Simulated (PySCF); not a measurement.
Gas-phase reaction: 2 BH₂ + N₂ ⇌ 2 HBNH

Method: PySCF energies plus ideal-gas RRHO corrections (1 bar). S°(298 K) at PBE0/def2-TZVP differs from the NASA 1993 table for BH₂ (+14 J/mol/K); whether the harmonic model or the table's entry is off was not settled. † marks an energy on the PBE0/def2-TZVP geometry and frequencies; other levels use their own. 6-31G* has spherical d functions here. Open shells (unrestricted): BH₂ (multiplicity 2); the rest are closed-shell singlets. B3LYP is the form with VWN-RPA correlation. HBNH: computed as isolated molecules; such fragments, hydroxides, amides, oligomers or adducts are transient or little studied in the gas. The harmonic model lacks anharmonicity and excited electronic states, which grow with temperature; levels with a mode under 35 cm⁻¹ are left out.

```
level               ΔE electronic, kJ  ΔH°(298 K), kJ  ΔS°(298 K), J/K  ΔG°(600 K), kJ
------------------  -----------------  --------------  ---------------  --------------
B3LYP/6-31G*                     -553            -518             -161            -422
B3LYP/def2-TZVP†                 -577            -543             -160            -447
BLYP/def2-TZVP†                  -580            -545             -160            -450
HF/def2-TZVP†                    -385            -350             -160            -255
PBE/def2-TZVP†                   -597            -563             -160            -467
PBE0/def2-SVP†                   -598            -563             -160            -467
PBE0/def2-TZVP                   -578            -543             -160            -448
ωB97M-V/def2-TZVP†               -597            -562             -160            -467
```
ΔH° is lowest at PBE0/def2-SVP† and highest at HF/def2-TZVP†. No reference value is set beside these.
